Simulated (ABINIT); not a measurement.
A self-consistent single point of GaN (R3m, 2 atoms in the cell) with ABINIT.

Computed with PBE, norm-conserving pseudopotentials (PseudoDojo nc-sr-05 PBE standard) (plane waves; ABINIT 10.0.3).

```
GaN
1.0
    0.00000     2.24870     2.24870
    2.24870     0.00000     2.24870
    2.24870     2.24870     0.00000
Ga N
1 1
Direct
  0.00642   0.00642   0.00642
  0.25000   0.25000   0.25000
```

Reference input (self-consistent single point, DFT, PBE, plane waves, norm-conserving pseudopotentials (PseudoDojo nc-sr-05 PBE standard)): pseudos = [Ga.upf, N.upf]; ecut = 42 Ha; ixc = 11; occopt = 3; tsmear = 0.02 eV; ngkpt = 5 5 5; nshiftk = 1; shiftk = 0 0 0; potentials = PseudoDojo nc-sr-05 PBE standard; nband = 14; kptopt = 1; nstep = 80. This run's input differs from it in these lines:

```diff
@@ -25,3 +25,3 @@
 nstep 80
-toldfe 1.0e-09
+toldfe 3.7e-04
 prtwf 0
```

Output (repeated stretches shortened):

```
--- !BeginCycle
solver: {iscf: 7, nstep: 80, nline: 4, wfoptalg: 0, }
tolerances: {toldfe: 3.70E-04, }
...

     iter   Etot(hartree)      deltaE(h)  residm     vres2
 ETOT  1  -86.250389354445    -8.625E+01 5.732E-01 6.811E+02
 ETOT  2  -86.741217946916    -4.908E-01 1.935E-02 6.525E+02
 ETOT  3  -86.878218330655    -1.370E-01 7.735E-03 7.352E-01
 ETOT  4  -86.878329502722    -1.112E-04 2.069E-03 4.735E-02
 ETOT  5  -86.878334869436    -5.367E-06 4.353E-04 3.105E-03
 At SCF step    5, etot is converged :
  for the second time, diff in etot=  5.367E-06 < toldfe=  3.700E-04

 Cartesian components of stress tensor (hartree/bohr^3)
  sigma(1 1)= -2.48217184E-04  sigma(3 2)= -7.06011164E-05
  sigma(2 2)= -2.48217184E-04  sigma(3 1)= -7.06011164E-05
  sigma(3 3)= -2.48217184E-04  sigma(2 1)= -7.06011164E-05

 ----iterations are completed or convergence reached----

 reduced coordinates (array xred) for    2 atoms
       0.006419000003      0.006419000003      0.006419000003
       0.250000000000      0.250000000000      0.250000000000
 cartesian forces (eV/Angstrom) at end:
    1     -0.41548955466785    -0.41548955466785    -0.41548955466785
    2      0.41548955466785     0.41548955466785     0.41548955466785
 frms,max,avg= 4.1548955E-01 4.1548955E-01  -4.285E-04 -4.285E-04 -4.285E-04 e/A
   [... lines left out ...]
 Fermi (or HOMO) energy (eV) =   6.25870   Average Vxc (eV)= -11.76491
   [... lines left out ...]
total_energy        : -8.68783348694365E+01
total_energy_eV     : -2.36407971924986E+03
band_energy         : -3.06001628487271E+00
...

-Cartesian components of stress tensor (GPa)         [Pressure=  7.3028E+00 GPa]
- sigma(1 1)= -7.30280045E+00  sigma(3 2)= -2.07715621E+00
- sigma(2 2)= -7.30280045E+00  sigma(3 1)= -2.07715621E+00
- sigma(3 3)= -7.30280045E+00  sigma(2 1)= -2.07715621E+00

 Calculation completed.
```

The run converged in 5 iterations. Against the reference run the free energy is nearly the same (within 1 meV/atom), the pressure goes from 6.67 to 7.30 GPa, the largest force hardly changes (0.723 to 0.720 eV/Å) and the gap on the mesh hardly changes (1.738 to 1.740 eV).

The starting cell has typed, rounded lattice constants, without a prior relaxation at this level. Its lattice was rescaled by up to half a per cent. One atom was moved a little off its site on purpose. With a pressure of about 7 GPa the cell is away from its equilibrium volume at this level.
